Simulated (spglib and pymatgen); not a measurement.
**Cs2EuCl5 structure problem**

This cell was written in a non-standard basis with a shifted origin.

```cif
data_Cl20Cs8Eu4
_chemical_formula_sum 'Cl20 Cs8 Eu4'
_space_group_name_H-M_alt 'P 1'
_space_group_IT_number 1
_cell_length_a 12.26913
_cell_length_b 9.57876
_cell_length_c 19.70192
_cell_angle_alpha 60.910
_cell_angle_beta 51.484
_cell_angle_gamma 38.673
loop_
_space_group_symop_operation_xyz
  'x, y, z'
loop_
_atom_site_label
_atom_site_type_symbol
_atom_site_fract_x
_atom_site_fract_y
_atom_site_fract_z
_atom_site_occupancy
Cl1 Cl 0.49563 0.62630 0.48757 1
Cl2 Cl 0.49563 0.57234 0.98757 1
Cl3 Cl 0.03675 0.84932 0.69645 1
Cl4 Cl 0.67048 0.99729 0.07382 1
Cl5 Cl 0.40302 0.70135 0.31908 1
Cl6 Cl 0.67048 0.67915 0.57382 1
Cl7 Cl 0.53675 0.34932 0.19645 1
Cl8 Cl 0.92522 0.49729 0.81908 1
Cl9 Cl 0.87950 0.80415 0.60370 1
Cl10 Cl 0.19400 0.30415 0.28920 1
Cl11 Cl 0.03675 0.84932 0.19645 1
Cl12 Cl 0.57787 0.07234 0.90533 1
Cl13 Cl 0.92522 0.17915 0.31908 1
Cl14 Cl 0.14828 0.20135 0.57382 1
Cl15 Cl 0.14828 0.51949 0.07382 1
Cl16 Cl 0.57787 0.12630 0.40533 1
Cl17 Cl 0.19400 0.89449 0.78920 1
Cl18 Cl 0.87950 0.39449 0.10370 1
Cl19 Cl 0.53675 0.34932 0.69645 1
Cl20 Cl 0.40302 0.01949 0.81908 1
Cs1 Cs 0.36514 0.26404 0.61806 1
Cs2 Cs 0.70836 0.43460 0.77484 1
Cs3 Cs 0.99663 0.07035 0.98657 1
Cs4 Cs 0.70836 0.76404 0.27484 1
Cs5 Cs 0.07687 0.62829 0.40633 1
Cs6 Cs 0.07687 0.57035 0.90633 1
Cs7 Cs 0.36514 0.93460 0.11806 1
Cs8 Cs 0.99663 0.12829 0.48657 1
Eu1 Eu 0.72000 0.91705 0.76320 1
Eu2 Eu 0.35350 0.41705 0.12970 1
Eu3 Eu 0.72000 0.28159 0.26320 1
Eu4 Eu 0.35350 0.78159 0.62970 1
```

Task: Determine the space group and list the independent atoms.

Result: Orthorhombic, point group mmm, Pearson symbol oP32; the primitive cell holds 32 atoms. Sites, in one of the equivalent choices of origin:

Space group Pnma (No. 62); a = 9.5788 Å, b = 7.6667 Å, c = 15.4154 Å, α = β = γ = 90.00°

```
atom  site  symmetry       x       y       z
----  ----  --------  ------  ------  ------
Cs      4c       .m.  0.1647  0.2500  0.5784
Cs      4c       .m.  0.4710  0.2500  0.2901
Eu      4c       .m.  0.1823  0.2500  0.9333
Cl      4c       .m.  0.0270  0.2500  0.7911
Cl      8d         1  0.1591  0.0111  0.3774
Cl      4c       .m.  0.2952  0.2500  0.0927
Cl      4a        -1  0.0000  0.0000  0.0000
```

The structure is the DFT-relaxed one (GGA, GGA+U or r2SCAN) of Materials Project entry mp-1214346. (spglib and pymatgen; tolerance 0.01 Å.)
